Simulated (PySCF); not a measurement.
Gas-phase reaction: 2 H₃SiSiCl₃ + Si₂H₆ ⇌ c-Si₃H₆ + 3 SiH₂Cl₂

Computed with PySCF and rigid-rotor harmonic-oscillator thermochemistry at 1 bar. † marks an energy on the PBE0/def2-TZVP geometry and frequencies. MP2 and CCSD(T) freeze the core. All species are closed-shell singlets. H₃SiSiCl₃, c-Si₃H₆: computed as isolated molecules; such fragments, hydroxides, amides, oligomers or adducts are transient or little studied in the gas. MP2 isn't extrapolated to the basis-set limit; its ΔH°(298 K) is 144.3 kJ in def2-SVP and 143.4 kJ in def2-TZVPP. CCSD(T) isn't extrapolated to the basis-set limit. The harmonic model lacks anharmonicity and excited electronic states, which grow with temperature; levels with a mode under 35 cm⁻¹ are left out. Internal rotation in H₃SiSiCl₃, Si₂H₆ is treated as a harmonic vibration of one conformer, which makes the entropy rough.

ΔH° and ΔS° at 298 K: CCSD(T)/def2-SVP† 143 kJ, 141 J/K; HF/def2-TZVP† 129 kJ, 141 J/K; MP2/def2-SVP† 144 kJ, 141 J/K; MP2/def2-TZVPP† 143 kJ, 141 J/K.

Problem. With the heat capacities included, give log10 K (1 bar) at 800, 1200, 1400, 1600, 2000 K from CCSD(T)/def2-SVP†, HF/def2-TZVP†, MP2/def2-SVP†, MP2/def2-TZVPP†.

Solution. 
| T (K) | CCSD(T)/def2-SVP† | HF/def2-TZVP† | MP2/def2-SVP† | MP2/def2-TZVPP† |
|---|---|---|---|---|
| 800 | -2.3 | -1.4 | -2.4 | -2.3 |
| 1200 | 0.6 | 1.2 | 0.5 | 0.5 |
| 1400 | 1.3 | 1.8 | 1.3 | 1.3 |
| 1600 | 1.9 | 2.3 | 1.8 | 1.9 |
| 2000 | 2.7 | 3.0 | 2.6 | 2.6 |
